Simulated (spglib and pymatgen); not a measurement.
Here is the system:

```
KNaV2O6
1.0
    5.41901    -5.14544     0.00000
    5.41901     5.14544     0.00000
   -1.52055     0.00000     5.73482
K Na V O
2 2 4 12
Cartesian
  4.27860  -3.10743   4.30112
  5.03888   3.10743   1.43371
  4.27860   0.97321   4.30112
  5.03888  -0.97321   1.43371
  8.17902   0.87267   1.27537
  1.13846  -0.87267   4.45945
  1.89874   0.87267   1.59204
  7.41874  -0.87267   4.14278
  2.56131   2.74056   4.50510
  6.75617  -2.74056   1.22972
  5.99589   2.74056   4.09713
  3.32159  -2.74056   1.63769
  0.90051   0.13965   2.94764
  8.41697  -0.13965   2.78718
  7.65669   0.13965   5.65459
  1.66079  -0.13965   0.08023
  6.55016   0.90138   0.85684
  2.76732  -0.90138   4.87798
  3.52760   0.90138   2.01057
  5.78988  -0.90138   3.72425
```

**Question.** What is the symmetry of this crystal? Give space group, standard cell and sites.

**Answer.** Monoclinic, point group 2/m, Pearson symbol mS40; the primitive cell holds 20 atoms. Sites, in one of the equivalent choices of origin:

Space group C2/c (No. 15); a = 10.8380 Å, b = 10.2909 Å, c = 5.9330 Å, α = 90.00°, β = 104.85°, γ = 90.00°

| atom | site | symmetry | x | y | z |
|---|---|---|---|---|---|
| K | 4e | 2 | 0.0000 | 0.1980 | 0.7500 |
| Na | 4e | 2 | 0.0000 | 0.4054 | 0.2500 |
| V | 8f | 1 | 0.2141 | 0.0848 | 0.2776 |
| O | 8f | 1 | 0.1535 | 0.2337 | 0.2144 |
| O | 8f | 1 | 0.1552 | 0.0136 | 0.5140 |
| O | 8f | 1 | 0.3747 | 0.0876 | 0.3506 |

Coordinates from mp-19432 of the Materials Project (computed, not measured). (spglib and pymatgen; tolerance 0.01 Å.)
